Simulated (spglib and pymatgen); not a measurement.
# Ho5Mg24: one structure

An unreduced description of a crystal follows.

```xyz
29
Lattice="5.5961 -5.5961 5.5961 0.0000 -11.1923 11.1923 5.5961 -16.7884 5.5961" Properties=species:S:1:pos:R:3 pbc="T T T"
Ho     5.8615   -20.9291     9.9126
Ho     7.3024   -15.3330    11.3534
Ho     7.3024   -22.3700    15.5087
Ho     5.8615   -27.9662    16.9496
Ho     9.3800   -24.4476    13.4311
Mg     2.1826   -17.2502    13.0388
Mg     4.7965   -17.8389    10.9868
Mg     7.7787   -14.8566     8.2272
Mg     6.9357   -17.8389     8.8475
Mg     4.1762   -22.8464    15.0324
Mg     5.3852   -12.8631     9.4362
Mg     7.7787   -18.4592    11.8298
Mg     4.1762   -14.8566    11.8298
Mg     5.3852   -20.4528    13.0388
Mg     6.2282   -23.4351    12.4185
Mg     8.9877   -20.4528     9.4362
Mg     8.9877   -28.4425    17.4259
Mg     4.7965   -10.8111     6.8224
Mg     8.3675   -21.2958    12.4185
Mg     2.1826   -13.6476     9.4362
Mg     5.3852   -17.2502    13.8234
Mg     1.3396   -14.2679    12.4185
Mg     5.3852   -13.6476     6.2337
Mg     4.7965   -19.8641    15.8754
Mg     2.7713   -10.8111     8.8475
Mg     8.3675   -25.4602    16.5829
Mg     6.2282   -25.4602    14.4436
Mg     4.7965   -15.6996     8.8475
Mg     2.7713    -6.6466     4.6831
```

Task: Determine the space group and list the independent atoms.

Result: Cubic, point group -43m, Pearson symbol cI58; the primitive cell holds 29 atoms. Sites, in one of the equivalent choices of origin:

Space group I-43m (No. 217); a = b = c = 11.192 Å, α = β = γ = 90.00°

```csv
atom,site,symmetry,x,y,z
Ho,2a,-43m,0.0000,0.0000,0.0000
Ho,8c,.3m,0.3144,0.3144,0.3144
Mg,24g,..m,0.0351,0.3569,0.3569
Mg,24g,..m,0.0905,0.0905,0.2816
```

Structure: Materials Project mp-1192487, relaxed with DFT. Worked out with spglib and pymatgen to 0.01 Å.
